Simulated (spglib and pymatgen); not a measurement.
## NaCeSe2 in R-3m

Space group R-3m, hexagonal axes (No. 166); a = 4.3014 Å, b = 4.3014 Å, c = 20.7314 Å, α = 90.00°, β = 90.00°, γ = 120.00°

```
atom  site  symmetry       x       y       z
----  ----  --------  ------  ------  ------
Na      3b       -3m  0.0000  0.0000  0.5000
Ce      3a       -3m  0.0000  0.0000  0.0000
Se      6c        3m  0.0000  0.0000  0.2541
```

Question: Do the factor-group analysis of the Γ-point phonons.

Answer: Point group -3m, 4 atoms in the primitive cell, 12 modes. Γ = A1g + Eg + 3A2u + 3Eu. Acoustic: A2u + Eu. IR active: 2A2u + 2Eu. Raman active: A1g + Eg. Silent: none. (Labels as in phonopy's character tables, standard setting.)

Structure: Materials Project mp-999491, relaxed with DFT. By spglib and pymatgen, symprec 0.01 Å.
